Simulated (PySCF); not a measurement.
Gas-phase reaction: 3 AlH2Cl + 3 AlCl + 2 NO2 = 2 AlCl3.NH3 + 4 AlO

Energies from PySCF, thermal terms from the rigid-rotor harmonic-oscillator model, ideal gas at 1 bar. † marks an energy on the PBE0/def2-TZVP geometry and frequencies; other levels use their own. 6-31G* has spherical d functions here. Open shells (unrestricted): NO2 (multiplicity 2), AlO (multiplicity 2); the rest are closed-shell singlets. B3LYP is the form with VWN-RPA correlation. Adducts (AlCl3.NH3) have no counterpoise correction, and HF, PBE, BLYP, B3LYP and PBE0 lack dispersion. AlH2Cl: computed as isolated molecules; such fragments, hydroxides, amides, oligomers or adducts are transient or little studied in the gas. The harmonic model lacks anharmonicity and excited electronic states, which grow with temperature; levels with a mode under 35 cm⁻¹ are left out. Soft modes under 120 cm⁻¹ make the harmonic entropy rough for AlCl3.NH3.

```json
[
 {"level": "B3LYP/6-31G*", "ΔE electronic, kJ": "-730", "ΔH°(298 K), kJ": "-645", "ΔS°(298 K), J/K": "-299", "ΔG°(1800 K), kJ": "-130"},
 {"level": "PBE/def2-SVP", "ΔE electronic, kJ": "-703", "ΔH°(298 K), kJ": "-624", "ΔS°(298 K), J/K": "-308", "ΔG°(1800 K), kJ": "-98"},
 {"level": "PBE0/def2-QZVP†", "ΔE electronic, kJ": "-829", "ΔH°(298 K), kJ": "-744", "ΔS°(298 K), J/K": "-305", "ΔG°(1800 K), kJ": "-220"},
 {"level": "LDA/def2-TZVP†", "ΔE electronic, kJ": "-858", "ΔH°(298 K), kJ": "-774", "ΔS°(298 K), J/K": "-305", "ΔG°(1800 K), kJ": "-249"},
 {"level": "ωB97M-V/def2-TZVP†", "ΔE electronic, kJ": "-830", "ΔH°(298 K), kJ": "-746", "ΔS°(298 K), J/K": "-305", "ΔG°(1800 K), kJ": "-222"}
]
```
ΔH° is lowest at LDA/def2-TZVP† and highest at PBE/def2-SVP. No reference value is set beside these.
